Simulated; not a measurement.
# AlTlH4: complex band structure

Wanted: the relaxed cell of AlTlH4, its band edges and its decay constants. It is built by putting Al for B, Tl for K in the KBH4 structure of space group F-43m, with the volume rescaled by atomic radii. The parent structure comes from the Materials Project.

Main program and level: unnamed code; PBEsol DFT, plane waves, PAW files, in the first sound run; inputs show where later runs differ.

This is a report of a sequence of runs, with most program output left out.

The structure was built from a prototype and need not be the compound's stable phase.

**1. Starting point**

Symmetry: F-43m, No. 216, cubic system. Conventional cell: a = 6.240 Å, b = 6.240 Å, c = 6.240 Å, α = 90.00°, β = 90.00°, γ = 90.00°. Tl has 12 H at 2.63 Å nearest. Nearest to Al lie 4 H at 1.16 Å. Nearest to H lie 1 Al at 1.16 Å. It derives from KBH4. Al for B, Tl for K in the KBH4 structure of space group F-43m. Farther neighbours are not listed.

Structure file:

```cif
data_structure
_symmetry_space_group_name_H-M 'F-43m'
_symmetry_Int_Tables_number 216
_cell_length_a 6.2405
_cell_length_b 6.2405
_cell_length_c 6.2405
_cell_angle_alpha 90.000
_cell_angle_beta 90.000
_cell_angle_gamma 90.000
_cell_volume 243.02
loop_
_atom_site_label
_atom_site_type_symbol
_atom_site_symmetry_multiplicity
_atom_site_Wyckoff_symbol
_atom_site_fract_x
_atom_site_fract_y
_atom_site_fract_z
_atom_site_occupancy
Tl1 Tl 4 a 0.00000 0.00000 0.00000 1
Al1 Al 4 b 0.50000 0.00000 0.00000 1
H1 H 16 e 0.10686 0.39314 0.89314 1
```

**2. Relaxing the new crystal**

The substituted atoms don't fit the parent's cell, so cell and atoms relax together. A small smearing keeps the run stable in case the gap closes on the way.

File input.yaml:

```yaml
crystal:
  lattice:
    - [0.0, 3.120229605, 3.120229605]
    - [3.120229605, 0.0, 3.120229605]
    - [3.120229605, 3.120229605, 0.0]
  atoms:
    - { symbol: Tl, position: [0.0, 0.0, 0.0] }
    - { symbol: Al, position: [0.5, 0.5, 0.5] }
    - { symbol: H, position: [0.39314076, 0.82057772, 0.39314076] }
    - { symbol: H, position: [0.39314076, 0.39314076, 0.82057772] }
    - { symbol: H, position: [0.39314076, 0.39314076, 0.39314076] }
    - { symbol: H, position: [0.82057772, 0.39314076, 0.39314076] }
kpoints:
  mp_grid: { grid: [6, 6, 6] }
scf:
  occupations: { method: gaussian, width: 0.03 }
hamiltonian:
  xc: pbesol
output:
  forces: true
  stress: true
relax:
  f_tol: 0.02
  max_steps: 60
  cell: {}
```

Command:

```sh
$ dft run input.yaml --threads 2 --pin off --max-ram 4096MiB --backend cpu --events-out ev --progress --plain --runs-dir out
```

It took 11 s on 2 threads of Arm Neoverse V2, shared host; peak memory 0.34 GiB; 20 s of CPU time.

The steps of the relaxation:

| step | energy less that of the first step (eV) | largest force component (eV/Å) | pressure (GPa) | volume (Å³) |
| --- | --- | --- | --- | --- |
| 1 | 0.0000 | 8.7801 | 69.85 | 60.76 |
| 2 | -7.7267 | 3.5215 | 28.69 | 70.05 |
| 3 | -10.1495 | 1.4226 | 10.50 | 80.26 |
| 4 | -10.8029 | 0.4070 | 3.17 | 84.06 |
| 5 | -10.8768 | 0.0914 | 0.37 | 87.21 |
| 6 | -10.8811 | 0.0125 | -0.12 | 87.20 |
| 7 | -10.8826 | 0.0009 | 0.07 | 86.17 |
| 8 | -10.8824 | 0.0001 | 0.00 | 86.41 |
| 9* | -10.9364 | 0.0038 | 0.52 | 86.41 |
| 10 | -10.9395 | 0.0013 | 0.13 | 88.57 |
| 11 | -10.9394 | 0.0002 | 0.01 | 89.32 |
| 12* | -10.9414 | 0.0004 | 0.02 | 89.32 |

Relaxation steps marked * repeat the geometry before them on a plane-wave basis chosen anew for their cell, so energy and pressure can jump there.

Forces are held to the 24 operations that the run works with; a distortion that breaks them can't arise in this run.

| cell as run | before | after | change |
| --- | --- | --- | --- |
| a (Å) | 4.413 | 5.017 | +13.7 % |
| b (Å) | 4.413 | 5.017 | +13.7 % |
| c (Å) | 4.413 | 5.017 | +13.7 % |
| volume (Å³/atom) | 10.13 | 14.89 | +47.0 % |

The atoms that moved most (Å, as changes of fractional coordinates times the final cell):

| atom | dx | dy | dz | length |
| --- | --- | --- | --- | --- |
| H4 | 0.190 | 0.190 | -0.190 | 0.329 |
| H5 | -0.190 | -0.190 | -0.190 | 0.329 |
| H3 | 0.190 | -0.190 | 0.190 | 0.329 |
| H6 | -0.190 | 0.190 | 0.190 | 0.329 |

The relaxed structure:

```xyz
6
Lattice="0.0000 3.5478 3.5478 3.5478 0.0000 3.5478 3.5478 3.5478 0.0000" Properties=species:S:1:pos:R:3 pbc="T T T"
Tl    0.0000    0.0000    0.0000
Al    3.5478    3.5478    3.5478
H     4.4960    2.5997    4.4960
H     4.4960    4.4960    2.5997
H     2.5997    2.5997    2.5997
H     2.5997    4.4960    4.4960
```

Numbers from this step:

```yaml
free_energy: -11881.6667 eV
fermi_energy: 3.214 eV
pressure: 0.01631 GPa
```

The largest force component on a free atom ends at 4.0e-4 eV/Å.

**3. The bulk crystal and its band edges**

The energy window and the wavevectors of the next steps follow from the band edges, so these are searched first, off the mesh as well.

File input.yaml:

```yaml
crystal:
  lattice:
    - [0.0, 3.5478490416, 3.5478490416]
    - [3.5478490416, 0.0, 3.5478490416]
    - [3.5478490416, 3.5478490416, 0.0]
  atoms:
    - { symbol: Tl, position: [0.0, 0.0, 0.0] }
    - { symbol: Al, position: [0.5, 0.5, 0.5] }
    - { symbol: H, position: [0.3663791974, 0.9008624077, 0.3663791974] }
    - { symbol: H, position: [0.3663791974, 0.3663791974, 0.9008624077] }
    - { symbol: H, position: [0.3663791974, 0.3663791974, 0.3663791974] }
    - { symbol: H, position: [0.9008624077, 0.3663791974, 0.3663791974] }
kpoints:
  mp_grid: { grid: [6, 6, 6] }
  band_path: { path: [VBM, CBM], npoints: 30 }
scf:
  occupations: { method: fixed }
hamiltonian:
  xc: pbesol
output:
  eigenvalues: true
  write_potential: true
  write_density: true
  volumetric_format: npy
```

Run time: 4.9 s. Hardware: 2 threads; peak memory 0.32 GiB; 9.5 s of CPU time.

Numbers from this step:

| Property | Result |
| --- | --- |
| Fermi energy | 1.587 eV |
| gap on the k-mesh | 3.253 eV |
| gap on path | 3.219 eV, by band count; negative where bands overlap |
| direct gap on path | 3.608 eV |
| edge places on path | 0, 1.825 1/A along the path |

The electronic bands at the labelled points (eV, zero at the Fermi level (highest filled level under fixed occupations); # counts the bands kept):

| point | #2 | #3 | #4 | #5 | #6 | #7 | #8 | #9 |
| --- | --- | --- | --- | --- | --- | --- | --- | --- |
| VBM | -4.02 | -3.12 | -1.45 | 0.03 | 3.73 | 4.41 | 5.52 | 8.14 |
| halfway | -1.62 | -0.57 | -0.57 | -0.37 | 4.46 | 4.52 | 4.52 | 5.57 |
| CBM | -3.22 | -2.85 | -1.22 | -1.22 | 3.25 | 5.49 | 5.49 | 8.65 |

The searched edges give 3.22 eV, under the 3.25 eV of the mesh, which misses an edge.

**4. Decaying states in the gap**

This step: PBEsol DFT, plane waves, PAW files; complex bands by layer matching along the plane's normal.

The same crystal is laid in a cell whose first two vectors span the (001) plane (indices of the standard conventional cell, whose axes can be ordered otherwise than in the bulk input). At fixed energy and wavevector in the plane the solver finds all kz, real and complex. A few wavevectors are listed, (0, 0), (-0.5, -0.5) and (-0.25, -0.25) in units of the plane's reciprocal vectors; the slowest state needn't be among them.

File input.yaml:

```yaml
crystal:
  lattice:
    - [5.017416232, 0.0, 0.0]
    - [0.0, 5.017416232, 0.0]
    - [2.508708116, 2.508708116, 3.547849042]
  atoms:
    - { symbol: Tl, position: [0.0, 0.0, 0.0] }
    - { symbol: Al, position: [0.5, 0.5, 0.0] }
    - { symbol: H, position: [0.6336208026, 0.9008624077, 0.7327583948] }
    - { symbol: H, position: [0.0991375923, 0.3663791974, 0.2672416051] }
    - { symbol: H, position: [0.6336208026, 0.3663791974, 0.7327583948] }
    - { symbol: H, position: [0.6336208026, 0.3663791974, 0.2672416051] }
kpoints:
  mp_grid: { grid: [6, 6, 6] }
scf:
  occupations: { method: fixed }
hamiltonian:
  xc: pbesol
output:
  eigenvalues: true
  transmission:
    leads: [[0, 0]]
    kpoints: [[0.0, 0.0], [-0.5, -0.5], [-0.25, -0.25]]
    e_range: [-1.0, 4.22]
    de: 0.1
```

Elapsed: 30 s, on 2 threads; peak memory 0.56 GiB; 59 s of CPU time.

This step gave:

* level to which the leads are filled: 1.626 eV from the Fermi level
* decay constant at the filling level, zone centre: 0.3032 Å⁻¹
* decay constant at the filling level, slowest listed point: 0.2439 Å⁻¹

K parallel (0, 0); values up to 1.5 1/Å, a degenerate pair printed once or twice; energies at which all values exceed this have no row. The Im kz of the slowest decaying states by energy, zero at the highest filled level on the SCF mesh:

| energy (eV) | decay 1 (Å⁻¹) | decay 2 (Å⁻¹) | decay 3 (Å⁻¹) | decay 4 (Å⁻¹) |
| --- | --- | --- | --- | --- |
| -1.00 | 0.0556 | 1.05 | 1.08 | - |
| -0.70 | 0.0959 | 1.02 | 1.03 | - |
| -0.50 | 0.0606 | 0.998 | 1.00 | - |
| -0.20 | 0.117 | 0.286 | 0.955 | 0.964 |
| 0.00 | 0.171 | 0.368 | 0.923 | 0.940 |
| 0.30 | 0.220 | 0.451 | 0.873 | 0.901 |
| 0.60 | 0.252 | 0.511 | 0.821 | 0.857 |
| 0.80 | 0.268 | 0.546 | 0.785 | 0.824 |
| 1.10 | 0.286 | 0.600 | 0.730 | 0.762 |
| 1.30 | 0.294 | 0.676 | 0.691 | - |
| 1.60 | 0.303 | 0.630 | 0.664 | - |
| 1.90 | 0.307 | 0.565 | 0.648 | - |
| 2.10 | 0.308 | 0.518 | 0.636 | - |
| 2.40 | 0.305 | 0.442 | 0.613 | - |
| 2.60 | 0.300 | 0.384 | 0.596 | - |
| 2.90 | 0.280 | 0.290 | 0.567 | 1.46 |
| 3.20 | 0.107 | 0.274 | 0.532 | 1.40 |
| 3.40 | 0.259 | 0.506 | 1.36 | 1.39 |
| 3.70 | 0.231 | 0.458 | 1.30 | 1.34 |
| 3.90 | 0.205 | 0.419 | 1.27 | 1.31 |
| 4.20 | 0.147 | 0.339 | 1.21 | 1.26 |

K parallel (-0.5, -0.5); values up to 1.5 1/Å, a degenerate pair printed once or twice; energies at which all values exceed this have no row. Table of Im kz of the slowest decaying states by energy, zero at the highest filled level on the SCF mesh:

| energy (eV) | decay 1 (Å⁻¹) | decay 2 (Å⁻¹) | decay 3 (Å⁻¹) | decay 4 (Å⁻¹) |
| --- | --- | --- | --- | --- |
| -1.00 | 0.241 | 1.19 | - | - |
| -0.80 | 0.307 | 1.17 | - | - |
| -0.60 | 0.347 | 1.16 | - | - |
| -0.40 | 0.375 | 1.14 | - | - |
| -0.20 | 0.395 | 1.13 | - | - |
| 0.00 | 0.409 | 1.11 | - | - |
| 0.20 | 0.102 | 0.419 | 1.10 | - |
| 0.50 | 0.163 | 0.427 | 1.07 | - |
| 0.70 | 0.188 | 0.428 | 1.06 | - |
| 0.90 | 0.207 | 0.427 | 1.04 | - |
| 1.10 | 0.221 | 0.423 | 1.02 | - |
| 1.30 | 0.232 | 0.417 | 1.00 | - |
| 1.50 | 0.241 | 0.408 | 0.984 | - |
| 1.70 | 0.247 | 0.396 | 0.965 | - |
| 1.90 | 0.250 | 0.381 | 0.945 | - |
| 2.10 | 0.252 | 0.363 | 0.925 | - |
| 2.30 | 0.252 | 0.341 | 0.904 | - |
| 2.50 | 0.250 | 0.314 | 0.882 | - |
| 2.70 | 0.246 | 0.279 | 0.859 | - |
| 3.00 | 0.201 | 0.236 | 0.823 | 1.49 |
| 3.20 | 0.0966 | 0.226 | 0.798 | 1.47 |
| 3.40 | 0.214 | 0.771 | 1.46 | 1.48 |
| 3.60 | 0.198 | 0.744 | 1.44 | 1.48 |
| 3.80 | 0.103 | 0.178 | 0.714 | 1.42 |
| 4.00 | 0.151 | 0.182 | 0.683 | 1.41 |
| 4.20 | 0.112 | 0.223 | 0.650 | 1.39 |

K parallel (-0.25, -0.25); values up to 1.5 1/Å, a degenerate pair printed once or twice; energies at which all values exceed this have no row. The Im kz of the slowest decaying states by energy, zero at the highest filled level on the SCF mesh:

| energy (eV) | decay 1 (Å⁻¹) | decay 2 (Å⁻¹) | decay 3 (Å⁻¹) | decay 4 (Å⁻¹) |
| --- | --- | --- | --- | --- |
| -1.00 | 0.0557 | 0.109 | 0.602 | 0.882 |
| -0.70 | 0.555 | 0.829 | 1.08 | 1.37 |
| -0.50 | 0.0627 | 0.539 | 0.788 | 1.06 |
| -0.20 | 0.148 | 0.535 | 0.713 | 1.03 |
| 0.00 | 0.0765 | 0.539 | 0.641 | 1.01 |
| 0.30 | 0.171 | 0.502 | 0.549 | 0.976 |
| 0.60 | 0.211 | 0.542 | 0.558 | 0.941 |
| 0.80 | 0.229 | 0.552 | 0.564 | 0.917 |
| 1.10 | 0.249 | 0.555 | 0.572 | 0.876 |
| 1.30 | 0.257 | 0.550 | 0.578 | 0.847 |
| 1.60 | 0.266 | 0.537 | 0.589 | 0.796 |
| 1.90 | 0.270 | 0.516 | 0.609 | 0.731 |
| 2.10 | 0.271 | 0.497 | 0.654 | 0.966 |
| 2.40 | 0.268 | 0.462 | 0.627 | 0.915 |
| 2.60 | 0.264 | 0.432 | 0.607 | 0.878 |
| 2.90 | 0.253 | 0.374 | 0.576 | 0.821 |
| 3.20 | 0.189 | 0.330 | 0.544 | 0.757 |
| 3.40 | 0.0661 | 0.306 | 0.524 | 0.710 |
| 3.70 | 0.240 | 0.500 | 0.628 | 1.38 |
| 3.90 | 0.162 | 0.166 | 0.488 | 0.561 |
| 4.20 | 0.0498 | 0.285 | 0.377 | 0.464 |

At the listed wavevectors the last open channel is at +0.00 eV and the next at +3.30 eV on the grid. At +1.60 eV, the grid energy nearest the filling level (the middle of the gap on the SCF mesh), the slowest state at the listed wavevectors decays with κ = 0.244 Å⁻¹, its amplitude falling by e over 4.1 Å. Through 1 nm of this crystal that state's transmission falls by exp(−2 × 0.244 Å⁻¹ × 10 Å) = 0.0076.

**5. Decay over the two-dimensional zone**

The listed points could miss the slowest state, so one energy near mid-gap is solved on a mesh of 12×12.

input.yaml, as its differences from that of step 4:

```diff
@@ -20,6 +20,2 @@
   eigenvalues: true
-  transmission:
-    leads: [[0, 0]]
-    kpoints: [[0.0, 0.0], [-0.5, -0.5], [-0.25, -0.25]]
-    e_range: [-1.0, 4.22]
-    de: 0.1
+  transmission: { leads: [[0, 0]], kmesh: [12, 12], e_range: [1.61, 1.62], de: 0.05 }
```

Run time: 52 s. Hardware: 2 threads; peak memory 0.56 GiB.

Numbers from this step:

- least decay constant on the mesh: 0.2441 Å⁻¹

Slowest decay constant (1/Å; 0 where a channel is open) over k1 and k2. At 1.6100 eV from the Fermi level.

Ten even steps from '_' (0.244) to '@' (0.389):
```
________::%%##%%::______
________::******::______
______..::++++++::..____
::::::::--==++==--::::::
%%%%**++==========++**%%
@@##**++++======++++**##
%%%%**++==========++**%%
::::::::--==++==--::::::
______..::++++++::..____
________::******::______
________::%%##%%::______
________::%%@@%%::______
```
Columns: k1 (b1) from -0.5 to 0.417; rows upwards: k2 (b2) from -0.5 to 0.417.

The least value on the mesh is 0.244 Å⁻¹ at +1.61 eV. At that energy the listed points give about 0.244 Å⁻¹ by interpolation, so the mesh holds no clearly slower state.

**6. Band edges at another level**

This step: LDA DFT, plane waves, PAW files.

The edges again with LDA, at the same atoms.

File input.yaml:

```yaml
crystal:
  lattice:
    - [0.0, 3.5478490416, 3.5478490416]
    - [3.5478490416, 0.0, 3.5478490416]
    - [3.5478490416, 3.5478490416, 0.0]
  atoms:
    - { symbol: Tl, position: [0.0, 0.0, 0.0] }
    - { symbol: Al, position: [0.5, 0.5, 0.5] }
    - { symbol: H, position: [0.3663791974, 0.9008624077, 0.3663791974] }
    - { symbol: H, position: [0.3663791974, 0.3663791974, 0.9008624077] }
    - { symbol: H, position: [0.3663791974, 0.3663791974, 0.3663791974] }
    - { symbol: H, position: [0.9008624077, 0.3663791974, 0.3663791974] }
kpoints:
  mp_grid: { grid: [6, 6, 6] }
  band_path: { path: [VBM, CBM], npoints: 30 }
scf:
  occupations: { method: fixed }
hamiltonian:
  xc: lda
output:
  eigenvalues: true
```

Elapsed: 4.7 s, on 2 threads; peak memory 0.31 GiB; 9 s of CPU time.

This step gave:

- free energy: -11720.7526 eV
- Fermi energy: 1.447 eV
- gap on the k-mesh: 3.139 eV
- gap on path: 3.101 eV, by band count; negative where bands overlap
- direct gap on path: 3.501 eV

The electronic bands at the labelled points (eV, zero at the Fermi level (highest filled level under fixed occupations); # counts the bands kept):

| point | #2 | #3 | #4 | #5 | #6 | #7 | #8 | #9 |
| --- | --- | --- | --- | --- | --- | --- | --- | --- |
| VBM | -4.14 | -3.13 | -1.47 | 0.04 | 3.64 | 4.29 | 5.43 | 8.02 |
| halfway | -1.70 | -0.56 | -0.56 | -0.38 | 4.35 | 4.43 | 4.43 | 5.46 |
| CBM | -3.24 | -2.95 | -1.22 | -1.22 | 3.14 | 5.41 | 5.41 | 8.53 |

The searched edges give 3.10 eV, under the 3.14 eV of the mesh, which misses an edge.

Between step 3 and this run (LDA) the value for the gap on path moves from 3.22 eV to 3.10 eV.

**7. Complex bands at another level**

This step: LDA DFT, plane waves, PAW files; complex bands by layer matching along the plane's normal.

The complex bands at that level, over its own gap, at (0, 0) and (-0.5, -0.5).

File input.yaml:

```yaml
crystal:
  lattice:
    - [5.017416232, 0.0, 0.0]
    - [0.0, 5.017416232, 0.0]
    - [2.508708116, 2.508708116, 3.547849042]
  atoms:
    - { symbol: Tl, position: [0.0, 0.0, 0.0] }
    - { symbol: Al, position: [0.5, 0.5, 0.0] }
    - { symbol: H, position: [0.6336208026, 0.9008624077, 0.7327583948] }
    - { symbol: H, position: [0.0991375923, 0.3663791974, 0.2672416051] }
    - { symbol: H, position: [0.6336208026, 0.3663791974, 0.7327583948] }
    - { symbol: H, position: [0.6336208026, 0.3663791974, 0.2672416051] }
kpoints:
  mp_grid: { grid: [6, 6, 6] }
scf:
  occupations: { method: fixed }
hamiltonian:
  xc: lda
output:
  eigenvalues: true
  transmission:
    leads: [[0, 0]]
    kpoints: [[0.0, 0.0], [-0.5, -0.5]]
    e_range: [-1.0, 4.1]
    de: 0.1
```

Wall time 20 s (2 threads); peak memory 0.57 GiB.

This step gave:

```yaml
level_to_which_the_leads_are_filled: 1.570 eV from the Fermi level
decay_constant_at_the_filling_level_zone_centre: 0.2991 Å⁻¹
decay_constant_at_the_filling_level_slowest_listed_point: 0.2385 Å⁻¹
```

[end of part 1 of 2]

[Logs are printed without paths, hosts, clocks, repeated set-up lines and the standing remarks that a program may print on its own settings, such as how far it seeks lower states.]

[Hosts, paths, dates, database ids (printed as entryN), source tags and the programs' standing remarks are cut or masked in the printed files.]
